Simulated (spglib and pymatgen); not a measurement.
# TmSiPt₂ in Pnma

```cif
data_Pt8Si4Tm4
_chemical_formula_sum 'Tm4 Si4 Pt8'
_space_group_name_H-M_alt 'Pnma'
_space_group_IT_number 62
_space_group_name_Hall '-P 2ac 2n'
_cell_length_a 7.20648
_cell_length_b 6.92261
_cell_length_c 5.45437
_cell_angle_alpha 90.000
_cell_angle_beta 90.000
_cell_angle_gamma 90.000
loop_
_atom_site_label
_atom_site_type_symbol
_atom_site_symmetry_multiplicity
_atom_site_Wyckoff_symbol
_atom_site_fract_x
_atom_site_fract_y
_atom_site_fract_z
_atom_site_occupancy
Tm1 Tm 4 c 0.02570 0.25000 0.63704 1
Si1 Si 4 c 0.37994 0.25000 0.36490 1
Pt1 Pt 8 d 0.18296 0.05025 0.09066 1
```

How many optical modes are there at Γ, of which symmetry, and which show in IR and Raman spectra?

Point group mmm, 16 atoms in the primitive cell, 48 modes. Γ = 7Ag + 5B1g + 7B2g + 5B3g + 5Au + 7B1u + 5B2u + 7B3u. Acoustic: B1u + B2u + B3u. IR active: 6B1u + 4B2u + 6B3u. Raman active: 7Ag + 5B1g + 7B2g + 5B3g. Silent: 5Au. (Labels as in phonopy's character tables, standard setting.)

Can this crystal be polar, piezoelectric or chiral, and how many independent tensor components has it?


| Property | Result |
|---|---|
| Point group | mmm |
| Centre of inversion | yes |
| Chiral (Sohncke) group | no |
| Spontaneous polarisation | forbidden |
| Dielectric tensor | 3 independent; non-zero ε11, ε22, ε33 |
| Piezoelectric tensor | all zero |
| Elastic tensor | 9 independent; non-zero C11, C12, C13, C22, C23, C33, C44, C55, C66 |

(Cartesian frame: a along x, b in the xy plane; Voigt indices.)

Structure: Materials Project mp-1190240, relaxed with DFT. By spglib and pymatgen, symprec 0.01 Å.
